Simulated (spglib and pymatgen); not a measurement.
Space group Fm-3m (No. 225); a = b = c = 7.9760 Å, α = β = γ = 90.00°

```json
[
 {"atom": "Mg", "site": "4b", "symmetry": "m-3m", "x": "0.5000", "y": "0.5000", "z": "0.5000"},
 {"atom": "Zr", "site": "4a", "symmetry": "m-3m", "x": "0.0000", "y": "0.0000", "z": "0.0000"},
 {"atom": "F", "site": "24e", "symmetry": "4m.m", "x": "0.0000", "y": "0.0000", "z": "0.2524"}
]
```

Task: What layers does a cut along (001) meet, and what is the surface unit cell?

Result: Surface mesh 5.640 Å × 5.640 Å, angle 90.0°, area 31.81 Å². The stacking repeats (up to a lateral shift) every 3.988 Å. Layers (atoms within 0.1 Å grouped), per mesh:

```tsv
layer	height (Å)	atoms	formal charge	gap to next (Å)
1	0.00	F4 Mg Zr	+2	1.99
2	1.99	F2	-2	1.99
```

With formal charges Mg +2, Zr +4, F -1: every repeat unit of whole layers carries a dipole, Tasker type III (polar); the ideal cut needs charge compensation.

Coordinates from mp-1025460 of the Materials Project (computed, not measured). Worked out with spglib and pymatgen to 0.01 Å.
